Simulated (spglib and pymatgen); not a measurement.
Total pair distribution g(r) of the ideal crystal, all pairs weighted alike, broadened by a Gaussian of σ = 0.08 Å:

```
r (Å) | g(r)
      2.2 |  0.00
      2.3 | # 0.07
      2.4 | ###### 0.70
      2.5 | ############## 1.71
      2.6 | ################ 1.94
      2.7 | ####################### 2.75
      2.8 | ############################## 3.61
      2.9 | ############### 1.78
      3.0 | ############### 1.82
      3.1 | ##################### 2.54
      3.2 | ######### 1.03
      3.3 | # 0.11
      3.4 | ## 0.21
      3.5 | ###### 0.68
      3.6 | #### 0.49
      3.7 | ### 0.31
      3.8 | ######## 1.00
      3.9 | ########## 1.15
      4.0 | #### 0.52
      4.1 | ## 0.23
      4.2 | ##### 0.62
      4.3 | ######### 1.08
      4.4 | ####### 0.89
      4.5 | ##### 0.57
      4.6 | ########## 1.22
      4.7 | ############## 1.67
      4.8 | ########### 1.31
      4.9 | ##### 0.65
      5.0 | ###### 0.69
      5.1 | ########## 1.26
      5.2 | ############## 1.71
      5.3 | ############ 1.50
      5.4 | ######### 1.13
      5.5 | ######## 1.01
      5.6 | ##### 0.64
      5.7 | ##### 0.64
      5.8 | ###### 0.77
      5.9 | ########### 1.31
      6.0 | ########## 1.25
```

Q: To which candidate does the pair distribution belong?
A) LuAlNi, P-62m (No. 189), a = b = 6.7777 Å, c = 3.8361 Å, α = β = 90.00°, γ = 120.00°
B) LuAl2Ni, Cmcm (No. 63), a = 4.0173 Å, b = 9.8105 Å, c = 6.8044 Å, α = β = γ = 90.00°
C) LuAl4Ni, Cmcm (No. 63), a = 4.0058 Å, b = 15.0811 Å, c = 6.5671 Å, α = β = γ = 90.00°
D) LuNiC2, Amm2 (No. 38), a = 3.4477 Å, b = 4.4567 Å, c = 5.9140 Å, α = β = γ = 90.00°

A: A, LuAlNi, P-62m (No. 189), a = b = 6.7777 Å, c = 3.8361 Å, α = β = 90.00°, γ = 120.00°

Other candidates: LuNiC2, DFT-relaxed, Materials Project mp-1001603; LuAl2Ni, DFT-relaxed, Materials Project mp-1025389; LuAl4Ni, DFT-relaxed, Materials Project mp-16509.

The structure is the DFT-relaxed one (GGA, GGA+U or r2SCAN) of Materials Project entry mp-1079819. (spglib and pymatgen; tolerance 0.01 Å.)
